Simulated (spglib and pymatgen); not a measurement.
```cif
data_Na4O24Sc4Si8
_chemical_formula_sum 'Na4 Sc4 Si8 O24'
_space_group_name_H-M_alt 'C2/c'
_space_group_IT_number 15
_space_group_name_Hall '-C 2yc'
_cell_length_a 9.99859
_cell_length_b 9.15446
_cell_length_c 5.42134
_cell_angle_alpha 90.000
_cell_angle_beta 107.608
_cell_angle_gamma 90.000
loop_
_atom_site_label
_atom_site_type_symbol
_atom_site_symmetry_multiplicity
_atom_site_Wyckoff_symbol
_atom_site_fract_x
_atom_site_fract_y
_atom_site_fract_z
_atom_site_occupancy
Na1 Na 4 e 0.00000 0.30026 0.25000 1
Sc1 Sc 4 e 0.00000 0.10557 0.75000 1
Si1 Si 8 f 0.29042 0.08668 0.24475 1
O1 O 8 f 0.34922 0.00402 0.02422 1
O2 O 8 f 0.36042 0.24685 0.30396 1
O3 O 8 f 0.11821 0.07880 0.14551 1
```

Q: Do the factor-group analysis of the Γ-point phonons.

A: Point group 2/m, 20 atoms in the primitive cell, 60 modes. Γ = 14Ag + 16Bg + 14Au + 16Bu. Acoustic: Au + 2Bu. IR active: 13Au + 14Bu. Raman active: 14Ag + 16Bg. Silent: none. (Labels as in phonopy's character tables, standard setting.)

Structure: Materials Project mp-7074, relaxed with DFT. Analysis: spglib and pymatgen, 0.01 Å.
